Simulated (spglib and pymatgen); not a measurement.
Ge(SbTe₂)₂ in R3m

Space group R3m, hexagonal axes (No. 160); a = 4.2819 Å, b = 4.2819 Å, c = 44.5733 Å, α = 90.00°, β = 90.00°, γ = 120.00°

```csv
atom,site,symmetry,x,y,z
Ge,3a,3m,0.0000,0.0000,0.3814
Sb,3a,3m,0.0000,0.0000,0.8709
Sb,3a,3m,0.0000,0.0000,0.6276
Te,3a,3m,0.0000,0.0000,0.4989
Te,3a,3m,0.0000,0.0000,0.2497
Te,3a,3m,0.0000,0.0000,0.0000
Te,3a,3m,0.0000,0.0000,0.7465
```

The cell is strained by +3 % along [010]; perpendicular directions and fractional coordinates are kept.

Which space group has the crystal after this change?

Monoclinic, point group m (order 2, from 6), Pearson symbol mS14. (No energy is implied.) Sites in one of the equivalent settings:

Space group Cm (No. 8); a = 7.4165 Å, b = 4.4104 Å, c = 15.0621 Å, α = γ = 90.00°, β = 99.45°

```
atom  site  symmetry       x       y       z
----  ----  --------  ------  ------  ------
Ge      2a         m  0.3814  0.0000  0.1442
Sb      2a         m  0.3709  0.5000  0.6127
Sb      2a         m  0.1276  0.5000  0.8827
Te      2a         m  0.4989  0.0000  0.4967
Te      2a         m  0.2497  0.0000  0.7492
Te      2a         m  0.0000  0.0000  0.0001
Te      2a         m  0.2465  0.5000  0.2394
```

Structure: Materials Project mp-1224348, relaxed with DFT. Analysis: spglib and pymatgen, 0.01 Å.
